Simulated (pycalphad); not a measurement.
An equivalent pycalphad script:

```python
from pycalphad import Database, equilibrium, calculate, variables as v
import numpy as np
db = Database('COST507.tdb')
comps = ['MG', 'AL', 'CR', 'CU', 'VA']
phases = ['AL11CR2', 'AL13CR2', 'AL4CR', 'AL8CR5_H', 'AL8CR5_L', 'AL9CR4_H', 'AL9CR4_L', 'ALCR2', 'ALCU_DELTA', 'ALCU_EPSILON', 'ALCU_ETA', 'ALCU_PRIME', 'ALCU_THETA', 'ALCU_ZETA', 'ALMG_BETA', 'ALMG_EPS', 'ALMG_GAMMA', 'BCC_A2', 'CUMG2', 'FCC_A1', 'GAMMA_D83', 'GAMMA_H', 'HCP_A3', 'LAVES_C15', 'LAVES_C36', 'LIQUID', 'QPHASE', 'SPHASE', 'TAU', 'VPHASE']
eq = equilibrium(db, comps, phases, {v.X('AL'): 0.0357, v.X('CR'): 0.0151, v.X('CU'): 0.0229, v.T: np.arange(1650, 349, -25), v.P: 101325, v.N: 1}, output=['HM', 'SM'])
```

Computed with pycalphad from the COST 507 light-alloy database (1999), at 1 atm. No gas phase is included, though pure Mg would boil below 1650 K. The data set is of 1999 and partly superseded. The system is extrapolated from its subsystems; higher-order compounds may be missing. Phase fractions are per mole of atoms. Kinetics are ignored, which matters at the lower temperatures.

Results at three of the temperatures:

```
T = 1375.00 K, P = 101325 Pa, N = 1 mol of atoms
G = -80661 J/mol, H = 40493 J/mol, S = 88.11 J/(mol K)  (SER reference)
chemical potentials (J/mol): Mg -78377, Al -109466, Cr -63816, Cu -139248
phase             fraction      x(Mg)      x(Al)      x(Cr)      x(Cu)
LIQUID              0.9817     0.9435     0.0328   0.000364     0.0233
BCC_A2              0.0183   0.000156     0.1928     0.8071   2.85e-09
```

```
T = 1175.00 K, P = 101325 Pa, N = 1 mol of atoms
G = -63566 J/mol, H = 33612 J/mol, S = 82.70 J/(mol K)  (SER reference)
chemical potentials (J/mol): Mg -61422, Al -89741, Cr -51544, Cu -117412
phase             fraction      x(Mg)      x(Al)      x(Cr)      x(Cu)
LIQUID              0.9807     0.9445     0.0320   6.89e-05     0.0234
BCC_A2              0.0193   0.000183     0.2215     0.7783   3.96e-10
```

```
T = 475.00 K, P = 101325 Pa, N = 1 mol of atoms
G = -18202 J/mol, H = 3003 J/mol, S = 44.64 J/(mol K)  (SER reference)
chemical potentials (J/mol): Mg -16654, Al -39526, Cr -18220, Cu -47566
phase             fraction      x(Mg)      x(Al)      x(Cr)      x(Cu)
HCP_A3              0.9086     0.9998   0.000202   4.79e-06   1.69e-06
LAVES_C15           0.0538     0.3334     0.2407    4.1e-06     0.4259
AL8CR5_L            0.0355       none     0.6154     0.3846       none
ALCR2               0.0021       none     0.3333     0.6667       none
```

Changes of the phase set, refined by bisection:

```csv
T (K),phases above,phases below
964.1,bcc + liquid,ALCR2 + bcc + liquid
948.3,ALCR2 + bcc + liquid,ALCR2 + liquid
888.8,ALCR2 + liquid,ALCR2 + hcp + liquid
837.2,ALCR2 + hcp + liquid,AL8CR5_L + ALCR2 + hcp + liquid
800.6,AL8CR5_L + ALCR2 + hcp + liquid,AL8CR5_L + ALCR2 + hcp + LAVES_C15
373.9,AL8CR5_L + ALCR2 + hcp + LAVES_C15,AL8CR5_L + ALCR2 + hcp + LAVES_C36
```

Database names, with the compositions (at.%) that they take in these runs: ALCR2: Cr 67 Al 33; AL8CR5_L: Al 62 Cr 38; LAVES_C15: Cu 41-43 Mg 33 Al 23-26; LAVES_C36: Cu 38 Mg 33 Al 29. BCC_A2 is bcc; HCP_A3 is hcp. An entry "none" or "no" means that the model of the phase leaves that element out.
